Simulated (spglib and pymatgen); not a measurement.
**Cs$_{2}$RbYCl$_{6}$ in Fm-3m**

Space group Fm-3m (No. 225); a = 11.574 Å, b = 11.574 Å, c = 11.574 Å, α = 90.00°, β = 90.00°, γ = 90.00°

```tsv
atom	site	symmetry	x	y	z
Cs	8c	-43m	0.2500	0.2500	0.2500
Rb	4b	m-3m	0.5000	0.5000	0.5000
Y	4a	m-3m	0.0000	0.0000	0.0000
Cl	24e	4m.m	0.0000	0.0000	0.2285
```

Generate every atomic position in the conventional cell.

40 atoms, in fractional coordinates:

```
atom       x       y       z
----  ------  ------  ------
Cs    0.2500  0.2500  0.2500
Cs    0.2500  0.2500  0.7500
Cs    0.2500  0.7500  0.2500
Cs    0.2500  0.7500  0.7500
Cs    0.7500  0.2500  0.2500
Cs    0.7500  0.2500  0.7500
Cs    0.7500  0.7500  0.2500
Cs    0.7500  0.7500  0.7500
Rb    0.0000  0.0000  0.5000
Rb    0.0000  0.5000  0.0000
Rb    0.5000  0.0000  0.0000
Rb    0.5000  0.5000  0.5000
Y     0.0000  0.0000  0.0000
Y     0.0000  0.5000  0.5000
Y     0.5000  0.0000  0.5000
Y     0.5000  0.5000  0.0000
Cl    0.0000  0.0000  0.2285
Cl    0.0000  0.0000  0.7715
Cl    0.0000  0.2285  0.0000
Cl    0.0000  0.2715  0.5000
Cl    0.0000  0.5000  0.2715
Cl    0.0000  0.5000  0.7285
Cl    0.0000  0.7285  0.5000
Cl    0.0000  0.7715  0.0000
Cl    0.2285  0.0000  0.0000
Cl    0.2285  0.5000  0.5000
Cl    0.2715  0.0000  0.5000
Cl    0.2715  0.5000  0.0000
Cl    0.5000  0.0000  0.2715
Cl    0.5000  0.0000  0.7285
Cl    0.5000  0.2285  0.5000
Cl    0.5000  0.2715  0.0000
Cl    0.5000  0.5000  0.2285
Cl    0.5000  0.5000  0.7715
Cl    0.5000  0.7285  0.0000
Cl    0.5000  0.7715  0.5000
Cl    0.7285  0.0000  0.5000
Cl    0.7285  0.5000  0.0000
Cl    0.7715  0.0000  0.0000
Cl    0.7715  0.5000  0.5000
```

Structure: Materials Project mp-1112114, relaxed with DFT. (spglib and pymatgen; tolerance 0.01 Å.)
